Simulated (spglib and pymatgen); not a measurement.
```
CELL_PARAMETERS angstrom
      7.23864     0.00000     0.00000
     -2.08185     7.80755     0.00000
     -1.19285    -3.63432     8.19561
ATOMIC_POSITIONS crystal
  Ce 0.34640 0.18780 0.13230
  Ce 0.65360 0.81220 0.86770
  H  0.86750 0.37770 0.32340
  H  0.13250 0.62230 0.67660
  H  0.84950 0.14630 0.40700
  H  0.15050 0.85370 0.59300
  H  0.04850 0.61700 0.20470
  H  0.95150 0.38300 0.79530
  H  0.04020 0.90110 0.35120
  H  0.95980 0.09890 0.64880
  H  0.46390 0.15320 0.62280
  H  0.53610 0.84680 0.37720
  H  0.27590 0.32120 0.58340
  H  0.72410 0.67880 0.41660
  H  0.68040 0.28360 0.97080
  H  0.31960 0.71640 0.02920
  H  0.66810 0.49090 0.04830
  H  0.33190 0.50910 0.95170
  P  0.85210 0.18600 0.26640
  P  0.14790 0.81400 0.73360
  P  0.03170 0.78160 0.18940
  P  0.96830 0.21840 0.81060
  P  0.46970 0.31100 0.58600
  P  0.53030 0.68900 0.41400
  O  0.03520 0.15990 0.20970
  O  0.96480 0.84010 0.79030
  O  0.65490 0.06740 0.14030
  O  0.34510 0.93260 0.85970
  O  0.21590 0.86780 0.14190
  O  0.78410 0.13220 0.85810
  O  0.82850 0.73190 0.08060
  O  0.17150 0.26810 0.91940
  O  0.61630 0.48320 0.72660
  O  0.38370 0.51680 0.27340
  O  0.50130 0.26780 0.41480
  O  0.49870 0.73220 0.58520
  O  0.62220 0.36490 0.04870
  O  0.37780 0.63510 0.95130
```

Task: Reduce this cell to its standard setting and name the space group.

Result: Triclinic, point group -1, Pearson symbol aP38; the primitive cell holds 38 atoms. Sites, in one of the equivalent choices of origin:

Space group P-1 (No. 2); a = 7.239 Å, b = 8.080 Å, c = 9.044 Å, α = 110.75°, β = 97.58°, γ = 104.93°

```csv
atom,site,symmetry,x,y,z
Ce,2i,1,0.3464,0.1878,0.1323
H,2i,1,0.1325,0.6223,0.6766
H,2i,1,0.8495,0.1463,0.4070
H,2i,1,0.0485,0.6170,0.2047
H,2i,1,0.0402,0.9011,0.3512
H,2i,1,0.4639,0.1532,0.6228
H,2i,1,0.2759,0.3212,0.5834
H,2i,1,0.3196,0.7164,0.0292
H,2i,1,0.6681,0.4909,0.0483
P,2i,1,0.8521,0.1860,0.2664
P,2i,1,0.0317,0.7816,0.1894
P,2i,1,0.4697,0.3110,0.5860
O,2i,1,0.0352,0.1599,0.2097
O,2i,1,0.6549,0.0674,0.1403
O,2i,1,0.2159,0.8678,0.1419
O,2i,1,0.1715,0.2681,0.9194
O,2i,1,0.3837,0.5168,0.2734
O,2i,1,0.5013,0.2678,0.4148
O,2i,1,0.6222,0.3649,0.0487
```

Coordinates from mp-505610 of the Materials Project (computed, not measured). By spglib and pymatgen, symprec 0.01 Å.
